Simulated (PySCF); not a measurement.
Computed with PySCF 2.14.0 with PBE-D3(BJ)/def2-TZVP // B3LYP-D3(BJ)/def2-SVP. Gas-phase values, no solvent. One relaxed conformer stands for a flexible species; it need not be the lowest. Excitations are Tamm–Dancoff values on a coarser integration grid. The basis has no diffuse functions, so Rydberg states are missing or too high.

Reference species (SMILES): `C=CC(=C)c1ccc([SiH3])cc1` (C–C–C–C torsion -170°, C–C–C–C torsion -127°) (neutral, multiplicity 1).

| Item | Value |
|---|---|
| T1 excitation (TDA) | 3.02 eV |
| S1 excitation (TDA) | 4.19 eV |

Changed species: `C=C/C(=C/[SiH3])c1ccccc1` (C–C–C–C torsion -174°, C–C–C–C torsion -118°).

Predict the effect on the T1 excitation (TDA) and S1 excitation (TDA).

the T1 excitation (TDA) falls by 0.10 eV, to 2.92 eV; the S1 excitation (TDA) drops by 0.04 eV, to 4.15 eV.
